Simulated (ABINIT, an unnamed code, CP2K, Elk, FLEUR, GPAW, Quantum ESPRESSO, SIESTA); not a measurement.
Code comparison for BaTe (Fm-3m, 2 atoms in the cell)

Self-consistent single point.

```
BaTe
1.0
    0.00000     3.46658     3.46658
    3.46658     0.00000     3.46658
    3.46658     3.46658     0.00000
Ba Te
1 1
Direct
  0.00000   0.00000   0.00000
  0.50000   0.50000   0.50000
```

Shared settings, as the unnamed code writes them: kpoints.mp_grid.grid = 6 6 6; scf.occupations.method = fermi_dirac; scf.occupations.width = 0.05 eV. Potentials and cutoffs stand in the table.

| code | model | pressure (GPa) | gap on the mesh (eV) | cutoff |
|---|---|---|---|---|
| SIESTA | LDA PW92, numerical atomic orbitals TZP, PseudoDojo LDA standard norm-conserving potentials (rewritten from UPF to PSML) | -0.46 | 2.507 | grid 350 Ry |
| ABINIT | LDA (PW92), norm-conserving pseudopotentials (PseudoDojo nc-sr-04 LDA standard) | -1.01 | 1.427 | 82 Ry |
| Quantum ESPRESSO | LDA (PZ), PSlibrary ultrasoft (LDA) pseudopotentials | -0.76 | 1.349 | 45 Ry |
| unnamed code | LDA (PW92), default PAW files made with PBE | -0.97 | 1.423 | 420 eV |
| Elk | LDA (PW92), all-electron FP-LAPW, Elk's shipped species files, default APW+lo basis | – | 1.430 | rgkmax 7 |
| GPAW | LDA (Perdew-Wang 92), GPAW PAW datasets LDA (gpaw-data 1.0.1) | -0.76 | 1.360 | 600 eV |
| CP2K | LDA (Pade form), GPW, DZVP-MOLOPT-SR-GTH basis, GTH-PADE potentials (GTH_POTENTIALS) | 0.06 | 1.959 | grid 500 Ry |
| FLEUR | LDA (Perdew-Zunger), all-electron FLAPW (FLEUR), scalar-relativistic valence | – | 1.420 | Kmax 3.8 1/bohr |

A dash marks a value that a program does not give, or that is left out as unsure.

Gaps are read on the mesh.

On the unnamed code's run: spin-orbit coupling is off.

The spread over the programs that give each value: pressure within 1.07 GPa; gap on the mesh within 1.158 eV.

SIESTA and CP2K use small atom-centred bases, whose incompleteness enters pressures, forces and empty levels differently from a plane-wave cutoff. Elk and FLEUR treat all electrons, but the usual bases taken here (sphere radii, linearisation, local orbitals, empty states) were not tested for convergence, so the values are no reference for the others. The unnamed code's pressure is given at a fixed set of plane waves, as the other plane-wave codes print theirs. The same LDA comes in different parametrisations, which differ slightly. In the gap, SIESTA (by 1.115) and CP2K (by 0.567) lie more than 0.12 eV from the median of the plane-wave programs.

The starting cell comes from a database of computed structures (which also holds hypothetical and non-ambient phases and stackings), without a prior relaxation at this level. Its lattice was rescaled by a random factor within 2.5 % of one.

Keys are those of the unnamed code.
